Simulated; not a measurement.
Input and output of a self-consistent single point for LaAs (P1, 2 atoms in the cell) (unnamed code).

Computed with BLYP, default PAW files made with PBE (plane waves; the unnamed code).

```xyz
2
Lattice="2.1665 1.2508 3.7079 -2.1665 1.2508 3.7079 0.0000 -2.5016 3.7079" Properties=species:S:1:pos:R:3 pbc="T T T"
La     0.0160    -0.0114     8.4796
As    -0.0160     0.0114     2.6440
```

Reference input (self-consistent single point, DFT, LDA (PW92), plane waves, default PAW files made with PBE): kpoints.mp_grid.grid = 5 5 5; kpoints.mp_grid.shift = 0.5 0.5 0.5; hamiltonian.xc = lda; hamiltonian.pseudopotentials = {kind: paw} (the program's default PAW files); scf.occupations.method = methfessel_paxton; scf.occupations.width = 0.272 eV. This run's input differs from it in these lines:

Input for the unnamed code:
```diff
@@ -11,3 +11,3 @@
 hamiltonian:
-  xc: lda
+  xc: blyp
   pseudopotentials: { kind: paw }
```

Output (repeated stretches shortened):

```
SCF iter   1: F=—  HF=-11138.878196 eV  |F-HF|=—  |Δ(HF+E_count)|=         —  Δρ=7.97e-3  dr2=7.16e-2  ethr=1.77e-3  ⟨swp⟩=3.3  Hψ=3837  notcnv=0
all-band conjugate gradients solve this SCF's bands
preconditioner: auto → none
SCF iter   2: F=—  HF=-11138.860363 eV  |F-HF|=—  |Δ(HF+E_count)|=   1.78e-2  S|Δr|=    0.00e0  Δρ=2.79e-3  dr2=1.18e-2  ethr=2.75e-4  ⟨swp⟩=2.0  Hψ=1839  notcnv=0
   [... lines left out ...]
SCF 1 converged in 6 iterations: F = -11138.856449 eV  dr2 = 8.53e-8
Stability not checked (fill_not_monotonic)
Free energy (F): -11138.856449 eV
Internal energy: -11138.858185 eV  (E = F + TS)
E sigma→0 (E₀):  -11138.856883 eV
Entropy (-TS):   0.001736 eV (0.868 meV/atom)
Fermi energy:    10.231762 eV
--- Forces (eV/Å), atoms counted from 1 ---
  atom   1  La    -0.12938312     0.09047194    -0.83008984
  atom   2  As     0.12938801    -0.09047606     0.83013101
--- Stress (GPa, compression-positive) ---
        5.130714      -0.335876       0.383563
       -0.335876       4.654263      -0.262624
        0.383563      -0.262624       0.780477
  P = ⅓ Tr σ = 3.5218 GPa (35.218 kbar)
  The stress holds the Pulay correction. Without it, at fixed plane waves, as pw.x and ABINIT print it: P = 3.5072 GPa
```

The run converged in 6 iterations. Against the reference run the pressure goes from -3.87 to 3.52 GPa and the largest force goes from 0.707 to 0.845 eV/Å.

The starting cell was generated: these elements placed on a structure prototype, without a prior relaxation; it need not be a known phase or ordering of this composition. Its atoms were displaced at random. With a pressure of about 4 GPa the cell is away from its equilibrium volume at this level. The unnamed code's pressure includes its estimate of the finite-basis (Pulay) stress.
